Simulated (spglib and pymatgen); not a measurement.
# NiMoO4 structure problem

Consider the following.

```yaml
crystal:
  lattice:
    - [4.77402, -4.36928, 0.00000]
    - [4.77402, 4.36928, 0.00000]
    - [-3.09896, 0.00000, 6.96856]
  atoms:
    - { symbol: Ni, position: [0.68570, 0.68570, 0.84310] }
    - { symbol: Ni, position: [0.31430, 0.31430, 0.15690] }
    - { symbol: Ni, position: [0.31430, 0.68570, 0.50000] }
    - { symbol: Ni, position: [0.68570, 0.31430, 0.50000] }
    - { symbol: Mo, position: [0.72020, 0.72020, 0.36250] }
    - { symbol: Mo, position: [0.27980, 0.27980, 0.63750] }
    - { symbol: Mo, position: [0.28040, 0.71960, 0.00000] }
    - { symbol: Mo, position: [0.71960, 0.28040, 0.00000] }
    - { symbol: O, position: [0.65120, 0.34820, 0.76220] }
    - { symbol: O, position: [0.34880, 0.65180, 0.23780] }
    - { symbol: O, position: [0.65180, 0.34880, 0.23780] }
    - { symbol: O, position: [0.34820, 0.65120, 0.76220] }
    - { symbol: O, position: [0.00380, 0.68320, 0.92030] }
    - { symbol: O, position: [0.99620, 0.31680, 0.07970] }
    - { symbol: O, position: [0.31680, 0.99620, 0.07970] }
    - { symbol: O, position: [0.68320, 0.00380, 0.92030] }
    - { symbol: O, position: [0.99670, 0.68390, 0.42300] }
    - { symbol: O, position: [0.00330, 0.31610, 0.57700] }
    - { symbol: O, position: [0.31610, 0.00330, 0.57700] }
    - { symbol: O, position: [0.68390, 0.99670, 0.42300] }
    - { symbol: O, position: [0.65020, 0.65020, 0.56210] }
    - { symbol: O, position: [0.34980, 0.34980, 0.43790] }
    - { symbol: O, position: [0.65360, 0.65360, 0.08840] }
    - { symbol: O, position: [0.34640, 0.34640, 0.91160] }
```

Question: Reduce this cell to its standard setting and name the space group.

Answer: Monoclinic, point group 2/m, Pearson symbol mS48; the primitive cell holds 24 atoms. Sites, in one of the equivalent choices of origin:

Space group C2/m (No. 12); a = 9.548 Å, b = 8.739 Å, c = 7.627 Å, α = γ = 90.00°, β = 113.97°

```json
[
 {"atom": "Ni", "site": "4i", "symmetry": "m", "x": "0.3143", "y": "0.0000", "z": "0.1569"},
 {"atom": "Ni", "site": "4h", "symmetry": "2", "x": "0.5000", "y": "0.1857", "z": "0.5000"},
 {"atom": "Mo", "site": "4i", "symmetry": "m", "x": "0.2798", "y": "0.0000", "z": "0.6375"},
 {"atom": "Mo", "site": "4g", "symmetry": "2", "x": "0.0000", "y": "0.2804", "z": "0.0000"},
 {"atom": "O", "site": "8j", "symmetry": "1", "x": "0.0003", "y": "0.3485", "z": "0.2378"},
 {"atom": "O", "site": "8j", "symmetry": "1", "x": "0.1565", "y": "0.1603", "z": "0.0797"},
 {"atom": "O", "site": "8j", "symmetry": "1", "x": "0.1597", "y": "0.1564", "z": "0.5770"},
 {"atom": "O", "site": "4i", "symmetry": "m", "x": "0.3498", "y": "0.0000", "z": "0.4379"},
 {"atom": "O", "site": "4i", "symmetry": "m", "x": "0.1536", "y": "0.5000", "z": "0.0884"}
]
```

Structure: Materials Project mp-505273, relaxed with DFT. By spglib and pymatgen, symprec 0.01 Å.
